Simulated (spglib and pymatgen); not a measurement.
## Pr(CoSi)2 in I4/mmm

Space group I4/mmm (No. 139); a = 3.9380 Å, b = 3.9380 Å, c = 10.0275 Å, α = 90.00°, β = 90.00°, γ = 90.00°

```
atom  site  symmetry       x       y       z
----  ----  --------  ------  ------  ------
Pr      2a     4/mmm  0.0000  0.0000  0.0000
Co      4d      -4m2  0.0000  0.5000  0.2500
Si      4e       4mm  0.0000  0.0000  0.3630
```

Problem. How many optical modes are there at Γ, of which symmetry, and which show in IR and Raman spectra?

Solution. Point group 4/mmm, 5 atoms in the primitive cell, 15 modes. Γ = A1g + B1g + 2Eg + 3A2u + 3Eu. Acoustic: A2u + Eu. IR active: 2A2u + 2Eu. Raman active: A1g + B1g + 2Eg. Silent: none. (Labels as in phonopy's character tables, standard setting.)

Structure: Materials Project mp-5112, relaxed with DFT. By spglib and pymatgen, symprec 0.01 Å.
